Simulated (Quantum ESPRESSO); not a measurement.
## Worked example: self-consistent single point of Pt (Fm-3m, 1 atom in the cell) in Quantum ESPRESSO

Computed with PBE, SSSP 1.1.2 efficiency (PBE) pseudopotentials (plane waves; Quantum ESPRESSO 7.5).

This input was run:

```fortran
&control
 calculation = 'scf',
 outdir = './tmp',
 pseudo_dir = './',
 tprnfor = .true.,
 tstress = .true.,
/
&system
 ibrav = 0,
 nat = 1,
 ntyp = 1,
 ecutwfc = 40,
 ecutrho = 320,
 occupations = 'smearing',
 smearing = 'methfessel-paxton',
 degauss = 0.0147,
/
&electrons
 conv_thr = 1.0d-10,
/
ATOMIC_SPECIES
Pt   195.0840  pt_pbe_v1.4.uspp.F.UPF
ATOMIC_POSITIONS crystal
Pt    0.0000000000    0.0000000000    0.0000000000
K_POINTS automatic
10 10 10  0 0 0
CELL_PARAMETERS bohr
   0.0000000000     3.6467519013     3.6467519013
   3.6467519013     0.0000000000     3.6467519013
   3.6467519013     3.6467519013     0.0000000000
```

The program printed (abridged):

```
     Message from routine setup:
     using ibrav=0 with symmetry is DISCOURAGED, use correct ibrav instead
     G-vector sticks info
     --------------------
     sticks:   dense  smooth     PW     G-vecs:    dense   smooth      PW
     Sum         583     295     97                 9377     3287     645

     bravais-lattice index     =            0
     lattice parameter (alat)  =       5.1573  a.u.
     unit-cell volume          =      96.9948 (a.u.)^3
     number of atoms/cell      =            1
     number of atomic types    =            1
     number of electrons       =        16.00
     number of Kohn-Sham states=           12
     kinetic-energy cutoff     =      40.0000  Ry
     charge density cutoff     =     320.0000  Ry
     scf convergence threshold =      1.0E-10
     mixing beta               =       0.7000
     number of iterations used =            8  plain     mixing
     Exchange-correlation=  SLA  PW   PBX  PBC
                           (   1   4   3   4   0   0   0)

     crystal axes: (cart. coord. in units of alat)
               a(1) = (   0.000000   0.707107   0.707107 )
               a(2) = (   0.707107   0.000000   0.707107 )
               a(3) = (   0.707107   0.707107   0.000000 )

     reciprocal axes: (cart. coord. in units 2 pi/alat)
               b(1) = ( -0.707107  0.707107  0.707107 )
               b(2) = (  0.707107 -0.707107  0.707107 )
               b(3) = (  0.707107  0.707107 -0.707107 )

     ./pt_pbe_v1.4.uspp.F.UPF
     Pseudo is Ultrasoft + core correction, Zval = 16.0
     Using radial grid of  985 points,  6 beta functions with:
     Q(r) pseudized with  8 coefficients,  rinner =    1.300   1.300   1.300
                                                       1.300   1.300

     atomic species   valence    mass     pseudopotential
     Pt               16.00   195.08400     Pt( 1.00)

     48 Sym. Ops., with inversion, found

   Cartesian axes

     site n.     atom                  positions (alat units)
         1        Pt     tau(   1) = (   0.0000000   0.0000000   0.0000000  )

     number of k points=    47  Methfessel-Paxton smearing, width (Ry)=  0.0147
                       cart. coord. in units 2pi/alat
        k(    1) = (   0.0000000   0.0000000   0.0000000), wk =   0.0020000
        k(    2) = (   0.0707107   0.0707107  -0.0707107), wk =   0.0160000
        k(    3) = (   0.1414214   0.1414214  -0.1414214), wk =   0.0160000
   [... 44 lines left out ...]

     Dense  grid:     9377 G-vectors     FFT dimensions: (  30,  30,  30)

     Smooth grid:     3287 G-vectors     FFT dimensions: (  24,  24,  24)

     Initial potential from superposition of free atoms

     starting charge      15.5000, renormalised to      16.0000

     negative rho (up, down):  1.909E-01 0.000E+00

     Self-consistent Calculation

     iteration #  1     ecut=    40.00 Ry     beta= 0.70
     Davidson diagonalization with overlap
     ethr =  1.00E-02,  avg # of iterations =  4.6

     negative rho (up, down):  1.732E-01 0.000E+00

     total energy              =    -210.46511848 Ry
     estimated scf accuracy    <       0.67337639 Ry

     iteration #  2     ecut=    40.00 Ry     beta= 0.70
     Davidson diagonalization with overlap
     ethr =  4.21E-03,  avg # of iterations =  2.0

     negative rho (up, down):  1.780E-01 0.000E+00

     total energy              =    -210.65278332 Ry
     estimated scf accuracy    <       0.15533126 Ry

     iteration #  3     ecut=    40.00 Ry     beta= 0.70
     Davidson diagonalization with overlap
     ethr =  9.71E-04,  avg # of iterations =  2.1

     negative rho (up, down):  1.772E-01 0.000E+00

     total energy              =    -210.68679619 Ry
     estimated scf accuracy    <       0.00052697 Ry

   [... 2 blocks of this kind left out ...]

     iteration #  6     ecut=    40.00 Ry     beta= 0.70
     Davidson diagonalization with overlap
     ethr =  2.82E-10,  avg # of iterations =  2.0

     negative rho (up, down):  1.774E-01 0.000E+00

     total energy              =    -210.68691609 Ry
     estimated scf accuracy    <          1.4E-09 Ry

     iteration #  7     ecut=    40.00 Ry     beta= 0.70
     Davidson diagonalization with overlap
     ethr =  8.55E-12,  avg # of iterations =  2.4

     negative rho (up, down):  1.774E-01 0.000E+00

     End of self-consistent calculation

          k = 0.0000 0.0000 0.0000 (   411 PWs)   bands (ev):

   -28.6591 -28.6591 -28.6591  13.2876  19.9709  19.9709  19.9709  22.3033
    22.3033  38.5638  43.7865  43.7865

          k = 0.0707 0.0707-0.0707 (   411 PWs)   bands (ev):

   -28.7145 -28.6669 -28.6669  13.7070  19.7875  20.1321  20.1321  22.2171
    22.2171  39.2157  42.0187  44.4466

   [... 45 blocks of this kind left out ...]

     the Fermi energy is    24.0889 ev

!    total energy              =    -210.68691609 Ry
     estimated scf accuracy    <          3.9E-11 Ry
     smearing contrib. (-TS)   =       0.00033590 Ry
     internal energy E=F+TS    =    -210.68725199 Ry

     The total energy is F=E-TS. E is the sum of the following terms:
     one-electron contribution =     -16.23796567 Ry
     hartree contribution      =      23.47474396 Ry
     xc contribution           =     -56.99661833 Ry
     ewald contribution        =    -160.92741195 Ry

     convergence has been achieved in   7 iterations

     negative rho (up, down):  1.774E-01 0.000E+00

     Forces acting on atoms (cartesian axes, Ry/au):

     atom    1 type  1   force =     0.00000000    0.00000000    0.00000000

     Total force =     0.000000     Total SCF correction =     0.000000

     negative rho (up, down):  1.774E-01 0.000E+00
          total   stress  (Ry/bohr**3)                   (kbar)     P=      247.54
   0.00168277  -0.00000000  -0.00000000          247.54       -0.00       -0.00
  -0.00000000   0.00168277  -0.00000000           -0.00      247.54       -0.00
  -0.00000000  -0.00000000   0.00168277           -0.00       -0.00      247.54

   JOB DONE.
```

The run converged in 7 iterations.

The starting cell comes from a database of computed structures (which also holds hypothetical and non-ambient phases and stackings), without a prior relaxation at this level. Its lattice was rescaled by a random factor within 2.5 % of one. Spin polarisation is off. With a pressure of about 25 GPa the cell is away from its equilibrium volume at this level.
